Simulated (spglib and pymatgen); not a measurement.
```cif
data_H16B4Ca2O16
_chemical_formula_sum 'Ca2 B4 H16 O16'
_space_group_name_H-M_alt 'P-1'
_space_group_IT_number 2
_space_group_name_Hall '-P 1'
_cell_length_a 5.73254
_cell_length_b 7.73426
_cell_length_c 7.98635
_cell_angle_alpha 65.272
_cell_angle_beta 71.805
_cell_angle_gamma 72.683
loop_
_atom_site_label
_atom_site_type_symbol
_atom_site_symmetry_multiplicity
_atom_site_Wyckoff_symbol
_atom_site_fract_x
_atom_site_fract_y
_atom_site_fract_z
_atom_site_occupancy
Ca1 Ca 2 i 0.16960 0.23440 0.81660 1
B1 B 2 i 0.16800 0.97440 0.23200 1
B2 B 2 i 0.39650 0.43530 0.28650 1
H1 H 2 i 0.42830 0.05540 0.30080 1
H2 H 2 i 0.36810 0.79980 0.07470 1
H3 H 2 i 0.03400 0.74420 0.45840 1
H4 H 2 i 0.87130 0.20330 0.20900 1
H5 H 2 i 0.57160 0.17210 0.44470 1
H6 H 2 i 0.65500 0.54230 0.05010 1
H7 H 2 i 0.35580 0.57040 0.46900 1
H8 H 2 i 0.14010 0.36170 0.20210 1
O1 O 2 i 0.60570 0.06600 0.69580 1
O2 O 2 i 0.23280 0.91650 0.06240 1
O3 O 2 i 0.03180 0.12910 0.62770 1
O4 O 2 i 0.05630 0.18480 0.16290 1
O5 O 2 i 0.53570 0.23400 0.31640 1
O6 O 2 i 0.57020 0.57490 0.16510 1
O7 O 2 i 0.29260 0.46530 0.47130 1
O8 O 2 i 0.19520 0.47970 0.18510 1
```

Problem. Decompose the zone-centre vibrations into irreducible representations and say which are IR or Raman active.

Solution. Point group -1, 38 atoms in the primitive cell, 114 modes. Γ = 57Ag + 57Au. Acoustic: 3Au. IR active: 54Au. Raman active: 57Ag. Silent: none. (Labels as in phonopy's character tables, standard setting.)

Problem. Can this crystal be polar, piezoelectric or chiral, and how many independent tensor components has it?

Solution. 
```
Property                                                                                                                                            Result
------------------------  --------------------------------------------------------------------------------------------------------------------------------
Point group                                                                                                                                             -1
Centre of inversion                                                                                                                                    yes
Chiral (Sohncke) group                                                                                                                                  no
Spontaneous polarisation                                                                                                                         forbidden
Dielectric tensor                                                                                     6 independent; non-zero ε11, ε22, ε33, ε23, ε13, ε12
Piezoelectric tensor                                                                                                                              all zero
Elastic tensor            21 independent; non-zero C11, C12, C13, C14, C15, C16, C22, C23, C24, C25, C26, C33, C34, C35, C36, C44, C45, C46, C55, C56, C66
```

(Cartesian frame: a along x, b in the xy plane; Voigt indices.)

Coordinates from mp-1199389 of the Materials Project (computed, not measured). By spglib and pymatgen, symprec 0.01 Å.
